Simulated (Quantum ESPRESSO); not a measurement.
Quantum ESPRESSO run on Li2O (P1, 3 atoms in the cell): relaxation of the atoms.

Computed with LDA (PW92), PseudoDojo standard norm-conserving (LDA) pseudopotentials (plane waves; Quantum ESPRESSO).

Input as run:

```fortran
&CONTROL
   calculation = 'relax',
   prefix = 'li2o',
   outdir = './tmp/',
   pseudo_dir = './',
/
&SYSTEM
   ibrav = 0,
   nat = 3,
   ntyp = 2,
   ecutwfc = 85,
   occupations = 'fixed',
   nbnd = 10,
/
&ELECTRONS
   conv_thr = 1e-10,
   mixing_beta = 0.3,
/
&IONS
   upscale = 10,
/
ATOMIC_SPECIES
Li     6.9400  Li.upf
O     15.9990  O.upf
CELL_PARAMETERS {angstrom}
   0.00000000     2.35128700     2.35128700
   2.35128700     0.00000000     2.35128700
   2.35128700     2.35128700     0.00000000
ATOMIC_POSITIONS {angstrom}
Li    3.54982028    3.52488488    3.53481907
Li    1.12130761    1.18981706    1.15810055
O     0.03144611   -0.01212794    0.00965438
K_POINTS {automatic}
8 8 8  0 0 0
```

Output (repeated stretches shortened):

```
     Self-consistent Calculation

     iteration #  1     ecut=    85.00 Ry     beta= 0.30

     total energy              =     -61.68563677 Ry
     estimated scf accuracy    <       0.43032618 Ry

     iteration #  2     ecut=    85.00 Ry     beta= 0.30

     total energy              =     -61.74626446 Ry
     estimated scf accuracy    <       0.02071684 Ry

     iteration #  3     ecut=    85.00 Ry     beta= 0.30

     total energy              =     -61.74407760 Ry
     estimated scf accuracy    <       0.00840238 Ry

   [... 7 blocks of this kind left out ...]

     iteration # 11     ecut=    85.00 Ry     beta= 0.30

     total energy              =     -61.74443191 Ry
     estimated scf accuracy    <          1.8E-10 Ry

     iteration # 12     ecut=    85.00 Ry     beta= 0.30
     End of self-consistent calculation

     Number of k-points >= 100: set verbosity='high' to print the bands.

     highest occupied, lowest unoccupied level (ev):     2.1520    6.8075

!    total energy              =     -61.74443191 Ry
     estimated scf accuracy    <          1.1E-11 Ry

     convergence has been achieved in  12 iterations

     Forces acting on atoms (cartesian axes, Ry/au):

     atom    1 type  1   force =    -0.00559519    0.00053501   -0.00184292
     atom    2 type  1   force =     0.01207967   -0.00254237    0.00337051
     atom    3 type  2   force =    -0.00648449    0.00200737   -0.00152758

     Total force =     0.015721     Total SCF correction =     0.000001

     BFGS Geometry Optimization
     Energy error            =      2.5E-04 Ry
     Gradient error          =      1.2E-02 Ry/Bohr

   [... lines left out ...]
     highest occupied, lowest unoccupied level (ev):     2.0854    6.8122
!    total energy              =     -61.74551694 Ry
     Total force =     0.000718     Total SCF correction =     0.000007
     bfgs converged in   6 scf cycles and   5 bfgs steps
   [... lines left out ...]

     End of BFGS Geometry Optimization

     Final energy             =     -61.7455169447 Ry

     File ./tmp/li2o.bfgs deleted, as requested
Begin final coordinates

ATOMIC_POSITIONS (angstrom)
Li               3.5251443805        3.5272678873        3.5264636407
Li               1.1765935538        1.1767282077        1.1748074594
O                0.0008360657       -0.0014220950        0.0013028998
End final coordinates

   JOB DONE.
```

The run converged.  The full log also holds: “WARNING: bfgs curvature condition failed, Theta= 0.902”.

Summary of the result:
```
Item                                                     Value
------------------------------------------------  ------------
Free energy E − TS                                -840.0906 eV
Top of the valence band (on the code's own zero)       2.09 eV
Gap on the k-point mesh                                4.73 eV
Largest force (vector length)                       0.011 eV/Å
Relaxation steps                                             5
```

The starting cell comes from a database of computed structures (which also holds hypothetical and non-ambient phases and stackings), without a prior relaxation at this level. Its lattice was rescaled by a random factor within 2.5 % of one. For this run, on top of that: atoms moved at random.

Cost on one core of a shared machine: roughly 8 min.
